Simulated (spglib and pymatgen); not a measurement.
# VIr: a form to analyse

```cif
data_Ir4V4
_chemical_formula_sum 'V4 Ir4'
_space_group_name_H-M_alt 'Cmmm'
_space_group_IT_number 65
_space_group_name_Hall '-C 2 2'
_cell_length_a 5.74983
_cell_length_b 6.72810
_cell_length_c 2.81919
_cell_angle_alpha 90.000
_cell_angle_beta 90.000
_cell_angle_gamma 90.000
loop_
_space_group_symop_operation_xyz
  'x, y, z'
  '-x, -y, -z'
  '-x, -y, z'
  'x, y, -z'
  'x, -y, -z'
  '-x, y, z'
  '-x, y, -z'
  'x, -y, z'
  'x+1/2, y+1/2, z'
  '-x+1/2, -y+1/2, -z'
  '-x+1/2, -y+1/2, z'
  'x+1/2, y+1/2, -z'
  'x+1/2, -y+1/2, -z'
  '-x+1/2, y+1/2, z'
  '-x+1/2, y+1/2, -z'
  'x+1/2, -y+1/2, z'
loop_
_atom_site_label
_atom_site_type_symbol
_atom_site_symmetry_multiplicity
_atom_site_Wyckoff_symbol
_atom_site_fract_x
_atom_site_fract_y
_atom_site_fract_z
_atom_site_occupancy
V1 V 4 g 0.29704 0.00000 0.00000 1
Ir1 Ir 4 j 0.50000 0.28346 0.50000 1
```

Task: Which lines does a powder of this crystal give with Cu Kα1 radiation (λ = 1.54056 Å)?

Result: Simulated powder pattern, Cu Kα1, λ = 1.54056 Å (kinematic, ideal powder, no thermal factors, no anomalous dispersion; the 30 strongest lines at most, above 1 %, up to 2θ = 90°):

```tsv
2θ (°)	I/Imax (%)	hkl
20.30	7.4	(110)
26.47	50	(020)
31.08	49	(200)
31.71	41	(001)
37.95	15	(111)
41.27	96	(220)
41.77	100	(021)
43.27	29	(130)
45.00	87	(201)
49.40	7.3	(310)
52.97	38	(221)
54.51	14	(040)
54.63	18	(131)
64.09	4.7	(240)
64.45	3.9	(041)
64.80	12	(400)
66.25	15	(002)
71.29	11	(420)
72.02	9.8	(150)
72.67	7.0	(022)
73.04	17	(331)
73.28	21	(241)
73.95	12	(401)
74.98	9.1	(202)
80.12	23	(421)
80.83	20	(151)
81.12	27	(222)
82.48	9.3	(132)
88.76	10	(350)
89.64	5.2	(440)
```

Coordinates from mp-569250 of the Materials Project (computed, not measured). Analysis: spglib and pymatgen, 0.01 Å.
